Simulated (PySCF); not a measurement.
C3H9Al, SMILES C[CH](C)[AlH2].

Coordinates come from a PBE0-D3(BJ)/def2-SVP optimisation.

Method: PySCF with TDA-M06-2X/def2-SVPD.

Vertical excitations. Gas-phase values at a fixed geometry. State labels are in the subgroup Cs.

Computed lowest excited states:
```tsv
state	symmetry	energy (eV)	λ (nm)	f	main pairs
S1	A'	4.42	281	0.001	HOMO→LUMO 98 %
S2	A"	5.31	234	0.000	HOMO−1→LUMO 99 %
S3	A'	6.41	193	0.020	HOMO→LUMO+1 82 %, HOMO→LUMO+2 14 %
S4	A'	7.25	171	0.007	HOMO−2→LUMO 84 %
S5	A'	7.37	168	0.134	HOMO→LUMO+3 75 %, HOMO−2→LUMO 11 %
S6	A"	7.45	166	0.001	HOMO−3→LUMO 96 %
S7	A'	7.57	164	0.173	HOMO→LUMO+2 67 %, HOMO→LUMO+3 13 %, HOMO→LUMO+1 12 %
S8	A"	7.61	163	0.001	HOMO→LUMO+4 74 %
S9	A"	7.74	160	0.030	HOMO−1→LUMO+1 80 %
S10	A"	8.02	155	0.110	HOMO−1→LUMO+2 77 %
T1	A'	4.07	305	0	HOMO→LUMO 96 %
T2	A"	4.84	256	0	HOMO−1→LUMO 97 %
T3	A'	5.97	208	0	HOMO→LUMO+1 50 %, HOMO→LUMO+2 36 %
T4	A'	6.91	179	0	HOMO−2→LUMO 49 %, HOMO−4→LUMO 36 %
```
Triplets are in the Tamm–Dancoff approximation.
